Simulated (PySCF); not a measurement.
PySCF input (CCSD(T)/cc-pVDZ):

```python
from pyscf import gto, scf, mp, cc as ccmod

mol = gto.M(
    atom='''
    C    -1.73209992   -0.03807944    0.20717380
    C    -0.41943778   -0.00922115    0.05016831
    Cl    0.55798338   -1.43856173    0.04393521
    Cl    0.46903202    1.46114021   -0.16677494
    H    -2.30348914    0.87811506    0.20466772
    H    -2.24654642   -0.97814555    0.33955502
    ''',
    basis='cc-pvdz',
    charge=0,
    spin=0,
    verbose=4,
)

mf = scf.RHF(mol)
mf.conv_tol = 1e-10
mf.max_cycle = 100
mf.kernel()
mp2 = mp.MP2(mf, frozen=12).run()
cc = ccmod.CCSD(mf, frozen=12)
cc.max_cycle = 100
cc.kernel()
et = cc.ccsd_t()
print(f'E(CCSD(T)) = {cc.e_tot + et:.9f}')
```

Output:

```
PySCF version 2.14.0

[INPUT] verbose = 4
[INPUT] num. atoms = 6
[INPUT] num. electrons = 48
[INPUT] charge = 0
[INPUT] spin (= nelec alpha-beta = 2S) = 0
[INPUT] symmetry False subgroup None
[INPUT] Mole.unit = angstrom
[INPUT] Symbol           X                Y                Z      unit          X                Y                Z       unit  Magmom
[INPUT]  1 C     -1.732099920000  -0.038079440000   0.207173800000 AA   -3.273194469181  -0.071959712577   0.391501742185 Bohr   0.0
[INPUT]  2 C     -0.419437780000  -0.009221150000   0.050168310000 AA   -0.792622530496  -0.017425448054   0.094804366032 Bohr   0.0
[INPUT]  3 Cl     0.557983380000  -1.438561730000   0.043935210000 AA    1.054435770259  -2.718487682981   0.083025514125 Bohr   0.0
[INPUT]  4 Cl     0.469032020000   1.461140210000  -0.166774940000 AA    0.886342061452   2.761154826489  -0.315158961041 Bohr   0.0
[INPUT]  5 H     -2.303489140000   0.878115060000   0.204667720000 AA   -4.352963605510   1.659396969256   0.386765937339 Bohr   0.0
[INPUT]  6 H     -2.246546420000  -0.978145550000   0.339555020000 AA   -4.245357459922  -1.848427199462   0.641665992021 Bohr   0.0

nuclear repulsion = 189.852621421687
number of shells = 26
number of NR pGTOs = 148
number of NR cGTOs = 74
basis = cc-pvdz
ecp = {}

******** <class 'pyscf.scf.hf.RHF'> ********
method = RHF
initial guess = minao
damping factor = 0
level_shift factor = 0
DIIS = <class 'pyscf.scf.diis.CDIIS'>
diis_start_cycle = 1
diis_space = 8
diis_damp = 0
SCF conv_tol = 1e-10
SCF conv_tol_grad = None
SCF max_cycles = 100
direct_scf = True
direct_scf_tol = 1e-13
Set gradient conv threshold to 1e-05
Initial guess from minao.
init E= -996.558471271355
  HOMO = -0.23899165361224  LUMO = 0.0732978324506184  gap/eV = 8.49783
cycle= 1 E= -995.779759306607  delta_E= 0.779  |g|= 0.545  |ddm|=  2.3
  HOMO = -0.426608128906376  LUMO = 0.0468265200869453  gap/eV = 12.88281
cycle= 2 E= -995.833901702137  delta_E= -0.0541  |g|= 0.408  |ddm|= 0.78
  HOMO = -0.377211659531315  LUMO = 0.125913874994293  gap/eV = 13.69074
cycle= 3 E= -995.873633869548  delta_E= -0.0397  |g|= 0.0485  |ddm|= 0.328
  HOMO = -0.372819034328487  LUMO = 0.135703150424442  gap/eV = 13.83759
cycle= 4 E= -995.875200284783  delta_E= -0.00157  |g|= 0.0189  |ddm|= 0.111
  HOMO = -0.374901423149464  LUMO = 0.133227615603714  gap/eV = 13.82690
cycle= 5 E= -995.875326942825  delta_E= -0.000127  |g|= 0.00568  |ddm|= 0.0245
  HOMO = -0.374205651178755  LUMO = 0.133824824229046  gap/eV = 13.82421
cycle= 6 E= -995.875354355385  delta_E= -2.74e-05  |g|= 0.00196  |ddm|= 0.0156
  HOMO = -0.374108310767149  LUMO = 0.133991201932683  gap/eV = 13.82609
cycle= 7 E= -995.87535687897  delta_E= -2.52e-06  |g|= 0.000425  |ddm|= 0.00515
  HOMO = -0.374103250504289  LUMO = 0.133992617499115  gap/eV = 13.82599
cycle= 8 E= -995.875357013215  delta_E= -1.34e-07  |g|= 0.000132  |ddm|= 0.00119
  HOMO = -0.374102877961056  LUMO = 0.13398046730762  gap/eV = 13.82565
cycle= 9 E= -995.87535702704  delta_E= -1.38e-08  |g|= 3.4e-05  |ddm|= 0.000346
  HOMO = -0.37410624689116  LUMO = 0.133975436463459  gap/eV = 13.82561
cycle= 10 E= -995.875357028065  delta_E= -1.02e-09  |g|= 6.73e-06  |ddm|= 9.55e-05
  HOMO = -0.37410548799964  LUMO = 0.13397531839873  gap/eV = 13.82558
cycle= 11 E= -995.875357028099  delta_E= -3.37e-11  |g|= 1.2e-06  |ddm|= 1.59e-05
  HOMO = -0.374105500661697  LUMO = 0.133975264005278  gap/eV = 13.82558
Extra cycle  E= -995.875357028102  delta_E= -3.18e-12  |g|= 4.81e-07  |ddm|= 1.92e-06
converged SCF energy = -995.875357028102

******** <class 'pyscf.mp.mp2.RMP2'> ********
nocc = 12, nmo = 62
frozen orbitals 12
E(RMP2) = -996.413737948781  E_corr = -0.538380920678778
E(SCS-RMP2) = -996.398559185275  E_corr = -0.52320215717355
E_corr(same-spin) = -0.14175570881652
E_corr(oppo-spin) = -0.396625211862259

******** <class 'pyscf.cc.ccsd.CCSD'> ********
CC2 = 0
CCSD nocc = 12, nmo = 62
frozen orbitals 12
max_cycle = 100
direct = 0
conv_tol = 1e-07
conv_tol_normt = 1e-05
diis_space = 6
diis_start_cycle = 0
diis_start_energy_diff = 1e+09
Init t2, MP2 energy = -996.41373795234  E_corr(MP2) -0.538380924238562
Init E_corr(CCSD) = -0.538380924238686
cycle = 1  E_corr(CCSD) = -0.558980588218963  dE = -0.020599664  norm(t1,t2) = 0.0574947
cycle = 2  E_corr(CCSD) = -0.572106408950993  dE = -0.0131258207  norm(t1,t2) = 0.0206742
cycle = 3  E_corr(CCSD) = -0.574150907613983  dE = -0.00204449866  norm(t1,t2) = 0.00920606
cycle = 4  E_corr(CCSD) = -0.57600849943192  dE = -0.00185759182  norm(t1,t2) = 0.00396869
cycle = 5  E_corr(CCSD) = -0.575963630040347  dE = 4.48693916e-05  norm(t1,t2) = 0.000922426
cycle = 6  E_corr(CCSD) = -0.575872480564112  dE = 9.11494762e-05  norm(t1,t2) = 0.000213681
cycle = 7  E_corr(CCSD) = -0.575872220561986  dE = 2.60002126e-07  norm(t1,t2) = 6.54681e-05
cycle = 8  E_corr(CCSD) = -0.575876546687655  dE = -4.32612567e-06  norm(t1,t2) = 1.97316e-05
cycle = 9  E_corr(CCSD) = -0.575875271285022  dE = 1.27540263e-06  norm(t1,t2) = 9.16256e-06
cycle = 10  E_corr(CCSD) = -0.575875567928966  dE = -2.96643944e-07  norm(t1,t2) = 3.76798e-06
cycle = 11  E_corr(CCSD) = -0.575875521570732  dE = 4.63582343e-08  norm(t1,t2) = 9.95243e-07
CCSD converged
E(CCSD) = -996.4512325496726  E_corr = -0.5758755215707316
CCSD(T) correction = -0.0184915338213209
E(CCSD(T)) = -996.469724083
```
